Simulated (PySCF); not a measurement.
Zn(Br)(GeH3) (BrGeH3Zn), SMILES [GeH3][Zn][Br]. Geometry: PBE-D3(BJ)/def2-SVP. The structure was generated by enumeration; whether it is a known compound was not checked.

Computed equilibrium geometry at PBE-D3(BJ)/def2-SVP (PySCF confirms it by a frequency run) as Cartesian coordinates in Å, and its point group:
point group C3v.
```xyz
6

Zn     0.0000     0.0000    -0.0567
Br     0.0000     0.0000    -2.3214
Ge     0.0000     0.0000     2.3216
H      1.2531     0.7235     2.8855
H     -1.2531     0.7235     2.8855
H      0.0000    -1.4469     2.8855
```
